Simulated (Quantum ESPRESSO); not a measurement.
Worked example: zone-centre phonon calculation of C (P6_3/mmc, 4 atoms in the cell) in Quantum ESPRESSO.

Method of the run: PBEsol, GBRV 1.5 ultrasoft (PBESOL) pseudopotentials (plane waves; Quantum ESPRESSO).

```xyz
4
Lattice="1.2337 -2.1368 0.0000 1.2337 2.1368 0.0000 0.0000 0.0000 6.7301" Properties=species:S:1:pos:R:3 pbc="T T T"
C      0.0000     0.0000     1.6825
C      0.0000     0.0000     5.0476
C      1.2337     0.7123     1.6825
C      1.2337    -0.7123     5.0476
```

Reference input (self-consistent single point, DFT, PBEsol, plane waves, GBRV 1.5 ultrasoft (PBESOL) pseudopotentials): ecutwfc = 40 Ry; ecutrho = 200 Ry; occupations = smearing; smearing = gaussian; degauss = 0.0073499 Ry; potentials = {C: c_pbesol_v1.2.uspp.F.UPF}; K_POINTS = automatic 15 15 5 0 0 0; conv_thr = 1e-10 Ry; mixing_beta = 0.4. This run's input differs from it in these lines:

```diff
@@ -17,3 +17,3 @@
   smearing = 'gaussian',
-  degauss = 0.0073499,
+  degauss = 0.036749,
 /
```

Step 2 (ph.x):

```fortran
phonons at the zone centre
&INPUTPH
  prefix = 'pwscf',
  outdir = './work',
  tr2_ph = 1.0d-14,
  fildyn = 'dyn.G',
/
0.0 0.0 0.0
```

Step 3 (dynmat.x):

```fortran
&INPUT
  fildyn = 'dyn.G',
  asr = 'crystal',
/
```

Output (repeated stretches shortened):

Output of step 1:

```
     Self-consistent Calculation

     iteration #  1     ecut=    40.00 Ry     beta= 0.40

     total energy              =     -45.91565482 Ry
     estimated scf accuracy    <       0.36395834 Ry

     iteration #  2     ecut=    40.00 Ry     beta= 0.40

     total energy              =     -45.88732520 Ry
     estimated scf accuracy    <       0.07573650 Ry

     iteration #  3     ecut=    40.00 Ry     beta= 0.40

     total energy              =     -45.89945546 Ry
     estimated scf accuracy    <       0.00149590 Ry

   [... 4 blocks of this kind left out ...]

     iteration #  8     ecut=    40.00 Ry     beta= 0.40

     total energy              =     -45.89958702 Ry
     estimated scf accuracy    <          2.2E-09 Ry

     iteration #  9     ecut=    40.00 Ry     beta= 0.40
     End of self-consistent calculation

     the Fermi energy is     6.8728 ev

!    total energy              =     -45.89958703 Ry
     estimated scf accuracy    <          2.9E-11 Ry
     smearing contrib. (-TS)   =      -0.00070772 Ry
     internal energy E=F+TS    =     -45.89887931 Ry

     convergence has been achieved in   9 iterations

     Forces acting on atoms (cartesian axes, Ry/au):

     atom    1 type  1   force =    -0.00000000    0.00000000    0.00000000
   [... zero for the other atoms too ...]

     Total force =     0.000000     Total SCF correction =     0.000000

          total   stress  (Ry/bohr**3)                   (kbar)     P=      -26.37
  -0.00030155  -0.00000000   0.00000000          -44.36       -0.00        0.00
   0.00000000  -0.00030155   0.00000000            0.00      -44.36        0.00
  -0.00000000  -0.00000000   0.00006526           -0.00       -0.00        9.60

   JOB DONE.
```

Output of step 2:

```
     Reading xml data from directory:

     ./work/pwscf.save/

     G-vector sticks info
     --------------------
     sticks:   dense  smooth     PW     G-vecs:    dense   smooth      PW
     Sum         301     241     85                11445     8235    1589

     Reading collected, re-writing distributed wavefunctions in ./work/

     Number and degeneracy of irreps per q-point
       N         xq(1)         xq(2)         xq(3)   N irreps
       1   0.000000000   0.000000000   0.000000000       8
        1   1   2   2   1   1   2   2

     Calculation of q =    0.0000000   0.0000000   0.0000000

     phonons at the zone centre

     bravais-lattice index     =            0
     lattice parameter (alat)  =       4.6627  a.u.
   [... lines left out ...]
     There are    8 irreducible representations

     Representation     1      1 modes -  To be done

     Representation     2      1 modes -  To be done

     Representation     3      2 modes -  To be done

     Representation     4      2 modes -  To be done

     Representation     5      1 modes -  To be done

     Representation     6      1 modes -  To be done

     Representation     7      2 modes -  To be done

     Representation     8      2 modes -  To be done

     Alpha used in Ewald sum =   2.0000
     Representation #   1 mode #   1

     Self-consistent Calculation

      iter #   1   av.it.:   4.8
      thresh= 1.000E-02 alpha_mix =  0.700 |ddv_scf|^2 =  1.425E-04

      iter #   2   av.it.:   6.7
      thresh= 1.194E-03 alpha_mix =  0.700 |ddv_scf|^2 =  1.991E-04

   [... 4 blocks of this kind left out ...]

      iter #   7   av.it.:   6.4
      thresh= 1.745E-08 alpha_mix =  0.700 |ddv_scf|^2 =  6.291E-17
     End of self-consistent calculation

     Convergence has been achieved

     Representation #   2 mode #   2

     Self-consistent Calculation

      iter #   1   av.it.:   4.8
      thresh= 1.000E-02 alpha_mix =  0.700 |ddv_scf|^2 =  1.428E-04

      iter #   2   av.it.:   6.7
      thresh= 1.195E-03 alpha_mix =  0.700 |ddv_scf|^2 =  1.994E-04

   [... 4 blocks of this kind left out ...]

      iter #   7   av.it.:   6.4
      thresh= 1.758E-08 alpha_mix =  0.700 |ddv_scf|^2 =  6.045E-17

     End of self-consistent calculation

     Convergence has been achieved

   [... 5 blocks of this kind left out ...]

     Representation #   8 modes #  11  12

     Self-consistent Calculation

      iter #   1   av.it.:   4.8
      thresh= 1.000E-02 alpha_mix =  0.700 |ddv_scf|^2 =  1.494E-07

      iter #   2   av.it.:   8.8
   [... lines left out ...]
     Mode symmetry, D_6h(6/mmm) point group:

     freq (   1-   2) =        -12.8  [cm-1]   --> E_1u            I
     freq (   3-   3) =         -9.6  [cm-1]   --> A_2u            I
     freq (   4-   5) =         37.4  [cm-1]   --> E_2g            R
     freq (   6-   6) =        109.0  [cm-1]   --> B_1g
     freq (   7-   7) =        869.7  [cm-1]   --> B_1g
     freq (   8-   8) =        874.2  [cm-1]   --> A_2u            I
     freq (   9-  10) =       1559.1  [cm-1]   --> E_2g            R
     freq (  11-  12) =       1563.6  [cm-1]   --> E_1u            I
   JOB DONE.
```

Output of step 3:

```
     diagonalizing the dynamical matrix ...

 q =      0.00000000     0.00000000     0.00000000
 **************************************************************************
     freq (    1) =      -0.000001 [THz] =      -0.000024 [cm-1]
 ( -0.033966   0.000000     0.498738  -0.000000     0.010330   0.000000   )
 ( -0.033966   0.000000     0.498738  -0.000000     0.010330   0.000000   )
 ( -0.033966   0.000000     0.498738  -0.000000     0.010330   0.000000   )
 ( -0.033966   0.000000     0.498738  -0.000000     0.010330   0.000000   )
     freq (    2) =      -0.000001 [THz] =      -0.000017 [cm-1]
 ( -0.497826   0.000000    -0.033229   0.000000    -0.032631   0.000000   )
 ( -0.497826   0.000000    -0.033229   0.000000    -0.032631   0.000000   )
   [... lines left out ...]
 ( -0.000714   0.000000     0.499999   0.000000     0.000000   0.000000   )
     freq (   12) =      46.874077 [THz] =    1563.550919 [cm-1]
 ( -0.499999   0.000000    -0.000714   0.000000     0.000000   0.000000   )
 ( -0.499999   0.000000    -0.000714   0.000000     0.000000   0.000000   )
 (  0.499999  -0.000000     0.000714  -0.000000    -0.000000   0.000000   )
 (  0.499999   0.000000     0.000714   0.000000     0.000000  -0.000000   )
 **************************************************************************
```

The run converged in 9 iterations. 

Summary of the result:
- Free energy E − TS = -624.4957 eV
- Fermi level (on the code's own zero) = 6.87 eV
- Pressure = -2.64 GPa
- Zone-centre frequencies (cm⁻¹; negative means imaginary) = 0, 0, 0, 37, 37, 109, 870, 874, 1559, 1559, 1564, 1564

The starting cell has typed, rounded lattice constants, without a prior relaxation at this level. Its lattice was rescaled by up to half a per cent.
